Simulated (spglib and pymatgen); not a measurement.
Space group Ama2 (No. 40); a = 6.5714 Å, b = 8.6511 Å, c = 11.0224 Å, α = 90.00°, β = 90.00°, γ = 90.00°

| atom | site | symmetry | x | y | z |
|---|---|---|---|---|---|
| K | 4b | m.. | 0.7500 | 0.1500 | 0.1690 |
| K | 4b | m.. | 0.2500 | 0.3612 | 0.3214 |
| Cd | 4a | ..2 | 0.0000 | 0.0000 | 0.4920 |
| Sn | 4b | m.. | 0.2500 | 0.2341 | 0.9976 |

Q: Generate every atomic position in the conventional cell.

A: 16 atoms, in fractional coordinates:

```csv
atom,x,y,z
K,0.2500,0.3500,0.6690
K,0.2500,0.8500,0.1690
K,0.7500,0.1500,0.1690
K,0.7500,0.6500,0.6690
K,0.2500,0.3612,0.3214
K,0.2500,0.8612,0.8214
K,0.7500,0.1388,0.8214
K,0.7500,0.6388,0.3214
Cd,0.0000,0.0000,0.4920
Cd,0.0000,0.5000,0.9920
Cd,0.5000,0.0000,0.4920
Cd,0.5000,0.5000,0.9920
Sn,0.2500,0.2341,0.9976
Sn,0.2500,0.7341,0.4976
Sn,0.7500,0.2659,0.4976
Sn,0.7500,0.7659,0.9976
```

Structure: Materials Project mp-1079679, relaxed with DFT. By spglib and pymatgen, symprec 0.01 Å.
